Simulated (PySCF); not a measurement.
Gas-phase reaction: 2 CuCl + 2 H ⇌ 2 CuH + Cl₂

Energies from PySCF, thermal terms from the rigid-rotor harmonic-oscillator model, ideal gas at 1 bar. † marks an energy on the PBE0/def2-TZVP geometry and frequencies. Open shells (unrestricted): H (multiplicity 2); the rest are closed-shell singlets. Cu: all electrons, no relativistic terms.

ωB97M-V/def2-TZVP† gives ΔH°(298 K) = -38 kJ.

Problem. What do M06-2X/def2-TZVP†, BLYP/def2-TZVP†, ωB97X-V/def2-TZVP† give?

Solution. M06-2X/def2-TZVP†: 9 kJ; BLYP/def2-TZVP†: -103 kJ; ωB97X-V/def2-TZVP†: -18 kJ. For scale, ΔH°(298 K) is -38 kJ at this level, -18 kJ at ωB97X-V/def2-TZVP†, and runs from -504 to 258 kJ over the 20 levels computed.
